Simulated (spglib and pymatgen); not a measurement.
```cif
data_O48Os16Rb8
_chemical_formula_sum 'Rb8 Os16 O48'
_space_group_name_H-M_alt 'Fd-3m :1'
_space_group_IT_number 227
_space_group_name_Hall 'F 4d 2 3 -1d'
_cell_length_a 10.15199
_cell_length_b 10.15199
_cell_length_c 10.15199
_cell_angle_alpha 90.000
_cell_angle_beta 90.000
_cell_angle_gamma 90.000
loop_
_atom_site_label
_atom_site_type_symbol
_atom_site_symmetry_multiplicity
_atom_site_Wyckoff_symbol
_atom_site_fract_x
_atom_site_fract_y
_atom_site_fract_z
_atom_site_occupancy
Rb1 Rb 8 a 0.00000 0.00000 0.00000 1
Os1 Os 16 d 0.62500 0.62500 0.62500 1
O1 O 48 f 0.00000 0.00000 0.30968 1
```

Question: Do the factor-group analysis of the Γ-point phonons.

Answer: Point group m-3m, 18 atoms in the primitive cell, 54 modes. Γ = A1g + Eg + 2T1g + 4T2g + 2A2u + 2Eu + 6T1u + 3T2u. Acoustic: T1u. IR active: 5T1u. Raman active: A1g + Eg + 4T2g. Silent: 2T1g + 2A2u + 2Eu + 3T2u. (Labels as in phonopy's character tables, standard setting.)

Structure: Materials Project mp-5050, relaxed with DFT. Analysis: spglib and pymatgen, 0.01 Å.
